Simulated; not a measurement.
## Identify the compound from its spectrum

Method: PBE, independent particles, with spin-orbit coupling, line width 0.1 eV (Gaussian); metals get a typed carrier damping. The response is along the first axis of the cell.

| E (eV) | Im ε |
| --- | --- |
| 0.50 | 42.37 |
| 0.75 | 34.69 |
| 1.00 | 25.96 |
| 1.25 | 20.93 |
| 1.50 | 18.22 |
| 1.75 | 17.86 |
| 2.00 | 16.51 |
| 2.25 | 14.61 |
| 2.50 | 13.15 |
| 2.75 | 12.05 |
| 3.00 | 11.40 |
| 3.25 | 11.19 |
| 3.50 | 11.10 |
| 3.75 | 10.99 |
| 4.00 | 11.07 |
| 4.25 | 11.58 |
| 4.50 | 10.63 |
| 4.75 | 9.85 |
| 5.00 | 9.31 |
| 5.25 | 8.94 |
| 5.50 | 8.91 |
| 5.75 | 9.07 |
| 6.00 | 9.29 |
| 6.25 | 10.79 |
| 6.50 | 8.95 |
| 6.75 | 6.91 |
| 7.00 | 6.54 |
| 7.25 | 6.49 |
| 7.50 | 8.58 |
| 7.75 | 9.68 |
| 8.00 | 4.98 |
| 8.25 | 5.08 |
| 8.50 | 5.53 |
| 8.75 | 5.33 |
| 9.00 | 4.57 |
| 9.25 | 4.49 |
| 9.50 | 4.91 |
| 9.75 | 5.80 |
| 10.00 | 5.49 |
| 10.25 | 5.25 |
| 10.50 | 3.89 |
| 10.75 | 2.55 |
| 11.00 | 2.40 |
| 11.25 | 2.25 |
| 11.50 | 1.96 |
| 11.75 | 1.61 |
| 12.00 | 1.31 |
| 12.25 | 1.40 |
| 12.50 | 1.59 |
| 12.75 | 1.76 |
| 13.00 | 1.67 |
| 13.25 | 1.63 |
| 13.50 | 1.79 |
| 13.75 | 1.55 |
| 14.00 | 1.22 |
| 14.25 | 1.20 |
| 14.50 | 1.24 |
| 14.75 | 1.02 |
| 15.00 | 1.04 |
| 15.25 | 1.19 |
| 15.50 | 1.60 |
| 15.75 | 2.38 |
| 16.00 | 1.81 |

Q: Which of these systems gave the spectrum?
A. Zr (P6_3/mmc)
B. BaZrO3 (Pm-3m)
C. ZrC (Fm-3m)
D. RaF2 (Fm-3m)

A: C. ZrC (Fm-3m): a metal, with a Drude term, main peak of the conductivity above 1 eV at 7.65 eV. The others: Zr (P6_3/mmc), a metal, with a Drude term, main peak of the conductivity above 1 eV at 1.98 eV; BaZrO3 (Pm-3m), least direct gap 3.37 eV, ε∞ = 4.98 along the first axis, strongest peak along the first axis at 6.29 eV; RaF2 (Fm-3m), least direct gap 6.13 eV, ε∞ = 2.61 along the first axis, strongest peak along the first axis at 13.16 eV.

Wall times in the study that this comes from, which may hold more runs than are used here, on shared hosts:

| run | level | formula | atoms | k-mesh | cutoff | dense mesh | hardware | wall time |
| --- | --- | --- | --- | --- | --- | --- | --- | --- |
| SCF and bands | PBE | ZrC | 2 | 8×8×8 | 420 eV | – | 4 threads of Arm Neoverse V1 | 3.6 s |
| SCF and optical response | PBE, spin-orbit | ZrC | 2 | 11×11×11 | 420 eV | 12×12×12 | 4 threads of Arm Neoverse V1 | 53 s |
| SCF and bands | PBE | Zr | 2 | 8×8×5 | 420 eV | – | 4 threads of Arm Neoverse V1 | 0.99 s |
| SCF and optical response | PBE, spin-orbit | Zr | 2 | 10×10×6 | 420 eV | 12×12×7 | 4 threads of Arm Neoverse V1 | 4.7 min |
| SCF and bands | PBE | BaZrO3 | 5 | 5×5×5 | 420 eV | – | 4 threads of AMD EPYC 9R45 (Zen 5) | 6.5 s |
| SCF and optical response | PBE, spin-orbit | BaZrO3 | 5 | 5×5×5 | 420 eV | 6×6×6 | 4 threads of AMD EPYC 9R45 (Zen 5) | 43 s |
| SCF and bands | PBE | RaF2 | 3 | 6×6×6 | 540 eV | – | 4 threads of Intel Xeon Platinum 8488C (Sapphire Rapids) | 2.5 s |
| SCF and optical response | PBE, spin-orbit | RaF2 | 3 | 6×6×6 | 540 eV | 8×8×8 | 4 threads of Intel Xeon Platinum 8488C (Sapphire Rapids) | 68 s |
